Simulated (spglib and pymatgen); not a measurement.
A powder of Sm(Tl₃Te₂)₃ is tetragonal.

Simulated powder pattern, Cu Kα, λ = 1.54184 Å (kinematic, ideal powder, no thermal factors, no anomalous dispersion; the 18 strongest lines at most, above 1 %, up to 2θ = 90°):

```
2θ (°)  I/Imax (%)
------  ----------
22.94          6.5
27.90          7.3
29.65          100
29.86           13
31.27           53
33.05          6.3
39.94           10
44.81          8.9
46.00           12
48.40          7.6
51.58           14
57.71          5.8
58.64           19
59.66          7.3
61.51          6.0
66.27           11
80.94          5.9
86.92          5.9
```

What lattice and cell parameters give these lines?

Centring I, a = b = 9.046 Å, c = 13.542 Å, α = β = γ = 90.00°. Lines: 22.94° (211)+(121), 27.90° (220), 29.65° (123)+(213), 29.86° (114), 31.27° (310)+(130), 33.05° (204), 39.94° (006), 44.81° (240)+(420), 46.00° (413)+(143), 48.40° (404), 51.58° (316)+(136), 57.71° (406), 58.64° (523)+(253), 59.66° (336), 61.51° (600), 66.27° (129)+(219), 80.94° (370)+(730), 86.92° (529)+(259). The structure behind the pattern has space group I4/m (No. 87); the lines alone need not fix it.

Structure: Materials Project mp-1188848, relaxed with DFT. Analysis: spglib and pymatgen, 0.01 Å.
